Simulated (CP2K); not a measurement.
One base run on Sn (P3_121, 3 atoms in the cell) and variants with one or two settings moved

```
CELL_PARAMETERS angstrom
      4.95247     0.00000     0.00000
     -2.47624     4.28897     0.00000
      0.00000     0.00000     5.61875
ATOMIC_POSITIONS crystal
  Sn 0.22540 0.00000 0.83333
  Sn 0.00000 0.22540 0.16667
  Sn 0.77460 0.77460 0.50000
```

Base run A: PBE, GPW, DZVP-MOLOPT-SR-GTH basis, GTH-PBE potentials (GTH_POTENTIALS) in CP2K, self-consistent single point.

Its settings: CUTOFF = 400 Ry; REL_CUTOFF = 50 Ry; SMEAR/METHOD = FERMI_DIRAC; ELECTRONIC_TEMPERATURE = 1160.45 K; KPOINTS/SCHEME = MONKHORST-PACK 9 9 7; XC_FUNCTIONAL = PBE; Sn/BASIS_SET = DZVP-MOLOPT-SR-GTH; Sn/POTENTIAL = GTH-PBE-q4; METHOD = GPW; EPS_DEFAULT = 1e-10; NGRIDS = 4; SCF_GUESS = ATOMIC; EPS_SCF = 1e-07; MAX_SCF = 100; ADDED_MOS = 4; MIXING/METHOD = BROYDEN_MIXING; MIXING/ALPHA = 0.3; MIXING/NBUFFER = 8; MIXING/BETA = 1 1/bohr.

The starting cell was generated: these elements placed on a structure prototype, without a prior relaxation; it need not be a known phase or ordering of this composition. Its lattice was rescaled by a random factor within 2.5 % of one. Values carry the incompleteness of an atom-centred basis. In the base run, forces exceed 1 eV/Å.

ΔF is the free energy per atom less that of run A. A dash stands where there is no value to compare (another energy zero or no entropy term, no result, no spin, no clean gap, or a mesh too coarse for one). Total energies depend on the potentials, the functional and any Hubbard or dispersion term, so they are compared only between runs that share all of them.

```json
[
 {"run": "A", "change": "base", "ΔF (meV/atom)": "0.00", "pressure (GPa)": "1.35", "largest force (eV/Å)": "2.163", "k-points": "284"},
 {"run": "B", "change": "XC_FUNCTIONAL: PBE → GGA_X_RPW86 + PW92; NON_LOCAL/TYPE: default → LMKLL; NON_LOCAL/CUTOFF: default → 100 Ry [vdW-DF2]", "ΔF (meV/atom)": "–", "pressure (GPa)": "3.30", "largest force (eV/Å)": "2.026", "k-points": "284"},
 {"run": "C", "change": "EPS_SCF: 1e-07 → 1e-08", "ΔF (meV/atom)": "0.00", "pressure (GPa)": "1.35", "largest force (eV/Å)": "2.163", "k-points": "284"},
 {"run": "D", "change": "PAIR_POTENTIAL/TYPE: default → DFTD3; REFERENCE_FUNCTIONAL: default → PBE; R_CUTOFF: default → 15 angstrom [PBE-D3(0)]", "ΔF (meV/atom)": "–", "pressure (GPa)": "1.33", "largest force (eV/Å)": "2.082", "k-points": "284"},
 {"run": "E", "change": "CUTOFF: 400 Ry → 460 Ry", "ΔF (meV/atom)": "0.00", "pressure (GPa)": "1.35", "largest force (eV/Å)": "2.163", "k-points": "284"},
 {"run": "F", "change": "CUTOFF: 400 Ry → 240 Ry", "ΔF (meV/atom)": "0.00", "pressure (GPa)": "1.35", "largest force (eV/Å)": "2.163", "k-points": "284"},
 {"run": "G", "change": "SMEAR/METHOD: FERMI_DIRAC → GAUSSIAN; ELECTRONIC_TEMPERATURE: 1160.45 K → default; SIGMA: default → 0.3 eV", "ΔF (meV/atom)": "-3.1", "pressure (GPa)": "1.35", "largest force (eV/Å)": "2.160", "k-points": "284"},
 {"run": "H", "change": "KPOINTS/SCHEME: MONKHORST-PACK 9 9 7 → MONKHORST-PACK 3 3 3", "ΔF (meV/atom)": "24.8", "pressure (GPa)": "1.74", "largest force (eV/Å)": "2.146", "k-points": "14"},
 {"run": "I", "change": "MIXING/BETA: 1 1/bohr → 0.1 1/bohr", "ΔF (meV/atom)": "0.00", "pressure (GPa)": "1.35", "largest force (eV/Å)": "2.163", "k-points": "284"},
 {"run": "J", "change": "NGRIDS: 4 → 6", "ΔF (meV/atom)": "0.00", "pressure (GPa)": "1.35", "largest force (eV/Å)": "2.163", "k-points": "284"}
]
```

Run B against A: The pressure goes from 1.35 to 3.30 GPa and the largest force goes from 2.163 to 2.026 eV/Å.

Run F against A: The free energy stays essentially unchanged (within 1 meV/atom), the pressure stays at 1.35 GPa and the largest force stays at 2.163 eV/Å.

Run H against A: The free energy rises by 24.8 meV/atom, the pressure goes from 1.35 to 1.74 GPa and the largest force goes from 2.163 to 2.146 eV/Å.
